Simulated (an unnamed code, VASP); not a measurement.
# TaBr3: VASP beside the unnamed code, part 2 of 2

One calculation is typed for both programs; each brings its own data sets. How far apart do they land? Of the first pair: The structure shown is the start of the unnamed-code relaxation below; VASP solves that cell, so the two are compared at the walk's first step.

VASP 6.6.1 and the unnamed code.

So far: The starting structure; the unnamed code: relaxation, LDA; VASP: single point, LDA, start cell, pair 1.

## 4. Differences

Known differences besides the potentials themselves: the two LDA forms differ slightly; the unnamed code cuts the interaction across the vacuum, VASP repeats the sheet with a dipole correction (LDIPOL); the data sets hold 68 valence electrons in the unnamed code (on its default PAW (the set named soft_2) files) and 64 in VASP; the cutoff is 420 eV in the unnamed code and 400 eV in VASP; VASP's log shows a relativistic correction to its local exchange, the unnamed code's none. Total energies have different zeros and are not compared.

Forces (eV/Å; atoms numbered as in POSCAR):

```
atom         unnamed x, y, z            VASP x, y, z
 Ta1     0.000, 0.000, 0.000     0.000, 0.000, 0.000
 Ta2     0.000, 0.000, 0.000     0.000, 0.000, 0.000
 Br3    0.099, 0.000, -0.527    0.082, 0.000, -0.500
 Br4   -0.050, 0.086, -0.527   -0.041, 0.071, -0.500
 Br5  -0.050, -0.086, -0.527  -0.041, -0.071, -0.500
 Br6    -0.099, 0.000, 0.527    -0.082, 0.000, 0.500
 Br7    0.050, -0.086, 0.527    0.041, -0.071, 0.500
 Br8     0.050, 0.086, 0.527     0.041, 0.071, 0.500
```

The forces differ by 16 meV/Å r.m.s., which is 6.2 % of the r.m.s. force of 0.253 eV/Å (both taken over all components). Where the cell holds vacuum, a pressure given here is an average over it and none of the material.

## 5. The unnamed code: relaxation, LDA

This run makes the geometry at which the two programs are then compared.

The structure compared here is the end of the unnamed-code relaxation.

This is the run of step 2 again, met here at its other cell.

## 6. VASP: single point, LDA, relaxed cell, pair 2

The same cell, functional (in two slightly different forms), mesh and smearing now go to VASP, with its own data sets.

INCAR reads:

```
SYSTEM = TaBr3
PREC = Accurate
ENCUT = 400
EDIFF = 1E-06
NELM = 120
ISMEAR = -1
SIGMA = 0.02
LREAL = .FALSE.
ALGO = Normal
GGA = CA
NBANDS = 40
LASPH = .TRUE.
LORBIT = 11
LWAVE = .FALSE.
LCHARG = .FALSE.
ISIF = 2
LDIPOL = .TRUE.
IDIPOL = 3
DIPOL = 0.5 0.5 0.319
LVHAR = .TRUE.
GGA_COMPAT = .FALSE.
NELMDL = -8
KPAR = 2
```

POSCAR reads:

```
TaBr3
1.0
    5.9193957050      0.0000000000      0.0000000000
   -2.9596978525      5.1263470556      0.0000000000
    0.0000000000      0.0000000000     29.8592000016
Ta Br
2 6
Direct
    0.3333333333      0.6666666667      0.3186555567
    0.6666666667      0.3333333333      0.3186555567
    0.3213057264      0.0000000000      0.3720803253
    0.0000000000      0.3213057264      0.3720803253
    0.6786942736      0.6786942736      0.3720803253
    0.6786942736      0.0000000000      0.2652307882
    0.0000000000      0.6786942736      0.2652307882
    0.3213057264      0.3213057264      0.2652307882
```

KPOINTS reads:

```
Automatic mesh
0
Gamma
6 6 1
0 0 0
```

Potentials, in the order of the species: Ta_pv and Br (LDA family, release 64).

Launch:

```
$ mpirun -np 2 vasp_std
```

Numbers of over 12 decimals in the logs are rounded to 6 here.

Output:

```text
[... set-up lines as in an earlier step ...]
 entering main loop
       N       E                     dE             d eps       ncg     rms          rms(c)
DAV:   1     0.502474130347E+03    0.50247E+03   -0.21958E+04   680   0.941E+02
DAV:   2     0.446691343576E+02   -0.45780E+03   -0.44502E+03   848   0.206E+02
DAV:   3    -0.425659889515E+02   -0.87235E+02   -0.86686E+02   664   0.919E+01
DAV:   4    -0.455044032994E+02   -0.29384E+01   -0.28983E+01   712   0.208E+01
[...]
DAV:  25    -0.440136618592E+02   -0.22953E-05   -0.51366E-08   440   0.509E-04    0.187E-04
DAV:  26    -0.440136629064E+02   -0.10472E-05   -0.27544E-08   432   0.339E-04    0.359E-04
DAV:  27    -0.440136630999E+02   -0.19352E-06   -0.88238E-09   424   0.185E-04
   1 F= -.44013663E+02 E0= -.44007953E+02  d E =-.114197E-01
```

OUTCAR, selected parts (step 6):

```text
  Total        0.2953169      0.2953169      0.3360539      0.0000000      0.0000000      0.0000000
  in kB        0.5221982      0.5221982      0.5942319      0.0000000      0.0000000      0.0000000
  external PRESSURE =       0.5462094 kB  Pullay stress =       0.0000000 kB

 POSITION                                       TOTAL-FORCE (eV/Angst)
 -----------------------------------------------------------------------------------
     -0.00000      3.41756      9.51480         0.000000     -0.000000      0.000000
      2.95970      1.70878      9.51480         0.000000      0.000000      0.000000
      1.90194      0.00000     11.11002        -0.022480      0.000000      0.044870
     -0.95097      1.64712     11.11002         0.011240     -0.019468      0.044870
      2.00873      3.47922     11.11002         0.011240      0.019468      0.044870
      4.01746      0.00000      7.91958         0.022480     -0.000000     -0.044870
     -2.00873      3.47922      7.91958        -0.011240      0.019468     -0.044870
      0.95097      1.64712      7.91958        -0.011240     -0.019468     -0.044870
 -----------------------------------------------------------------------------------
    total drift:                                0.000000      0.000000      0.000052

  FREE ENERGIE OF THE ION-ELECTRON SYSTEM (eV)
  ---------------------------------------------------
  free  energy   TOTEN  =       -44.0136630999 eV

  energy  without entropy=      -44.0022434142  energy(sigma->0) =      -44.00795326

[... 1 part as in an earlier step ...]

[... 2 further parts left out ...]
[key lines of the parts left out:]
E-fermi :  -2.7090
```

## 7. Differences

What differs besides the data sets and the points named for the pairs above, as far as they apply: the data sets hold 68 valence electrons in the unnamed code (on its default PAW (the set named soft_2) files) and 64 in VASP. Total energies have different zeros and are not compared.

Forces (eV/Å; atoms numbered as in POSCAR):

```
atom        unnamed x, y, z            VASP x, y, z
 Ta1    0.000, 0.000, 0.000     0.000, 0.000, 0.000
 Ta2    0.000, 0.000, 0.000     0.000, 0.000, 0.000
 Br3    0.002, 0.000, 0.006    -0.022, 0.000, 0.045
 Br4   -0.001, 0.002, 0.006    0.011, -0.019, 0.045
 Br5  -0.001, -0.002, 0.006     0.011, 0.019, 0.045
 Br6  -0.002, 0.000, -0.006    0.022, 0.000, -0.045
 Br7  0.001, -0.002, -0.006   -0.011, 0.019, -0.045
 Br8   0.001, 0.002, -0.006  -0.011, -0.019, -0.045
```

The forces differ by 23 meV/Å r.m.s., where the r.m.s. force is 0.003 eV/Å in the unnamed code and 0.025 eV/Å in VASP: the atoms lie near their places of rest in the unnamed code, so a percentage would say little (all taken over all components). Where the cell holds vacuum, a pressure given here is an average over it and none of the material.

## 8. Outcome

```
r.m.s. force difference (single point, LDA, start cell, pair 1)   : 6.2 % of the r.m.s. force
r.m.s. force difference (single point, LDA, relaxed cell, pair 2) : 23 meV/Å
```

In words: The r.m.s. force difference is 6.2 % of the r.m.s. force (single point, LDA, start cell, pair 1), beyond the 3 % picked in this series as the mark of a large difference. The data sets hold unlike numbers of valence electrons (68 in the unnamed code and 64 in VASP), so part of the differences may come from the potentials. What causes the difference of the single point, LDA, start cell, pair 1 pair stays open here. What causes the difference of the single point, LDA, relaxed cell, pair 2 pair stays open here. Such differences can come from data sets, numerical settings and the points named under the comparisons, not from the functional's error against experiment.

[Lines on the potential files, build, host, timing and source positions are cut from VASP's logs without a mark.]

[Logs are printed without paths, hosts, clocks, repeated set-up lines and the standing remarks that a program may print on its own settings, such as how far it seeks lower states.]

[Hosts, paths, dates, database ids (printed as entryN), source tags and the programs' standing remarks are cut or masked in the printed files.]

[VASP runs that did not converge can be left out without a line of their own.]
